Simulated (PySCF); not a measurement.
Gas-phase reaction: 2 PH3 + P = 3 PH2

Computed with PySCF and rigid-rotor harmonic-oscillator thermochemistry at 1 bar. † marks an energy on the PBE0/def2-TZVP geometry and frequencies. Open shells (unrestricted): P (multiplicity 4), PH2 (multiplicity 2); the rest are closed-shell singlets. PH2: computed as isolated molecules; such fragments, hydroxides, amides, oligomers or adducts are transient or little studied in the gas.

| level | ΔH°(298 K), kJ |
|---|---|
| HF/def2-TZVP† | … |
| M06-2X/def2-TZVP† | 53 |
| PBE0/def2-SVP† | … |
| ωB97M-V/def2-TZVP† | 64 |
| ωB97X-V/def2-TZVP† | 52 |

Problem. Some entries are withheld; supply them.

Solution. 
- HF/def2-TZVP†, ΔH°(298 K), kJ: 63
- PBE0/def2-SVP†, ΔH°(298 K), kJ: 54
